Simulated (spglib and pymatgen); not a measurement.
Film: Ba3RuN3, P6₃/m (No. 176), a = b = 8.2290 Å, c = 5.6498 Å, α = β = 90.00°, γ = 120.00°.

Substrate: Pt, Fm-3m (No. 225), a = b = c = 3.9432 Å, α = β = γ = 90.00°; face (111).

### Question
How well do low-index faces of Ba3RuN3 match Pt (111)? Give a small common cell within about 3 % in length and 1 % in angle.

### Answer
This is not unique; one that fits is lattice matching after Zur and McGill, cells up to 250 Å², about 3 % in length and 1 % in angle, strain as put on the film; geometry alone, chemistry at the interface ignored.

| film face | film meshes | substrate meshes | area (Å²) | side 1 (Å) | side 2 (Å) | angle (°) | strain 1 (%) | strain 2 (%) |
|---|---|---|---|---|---|---|---|---|
| (001) | 1 | 9 | 60.6 | 8.36 | 8.36 | 60.0 | +1.6 | +1.6 |
| (100) | 3 | 20 | 134.7 | 5.58 | 24.15 | 90.0 | -1.3 | -2.2 |
| (110) | 1 | 12 | 80.8 | 5.58 | 14.49 | 90.0 | -1.3 | +1.6 |
| (101) | 3 | 33 | 222.2 | 8.36 | 26.89 | 81.1 | +1.6 | -2.5 |

Pt: Structure: Materials Project mp-126, relaxed with DFT.

The structure is the DFT-relaxed one (GGA, GGA+U or r2SCAN) of Materials Project entry mp-1029537. Analysis: spglib and pymatgen, 0.01 Å.
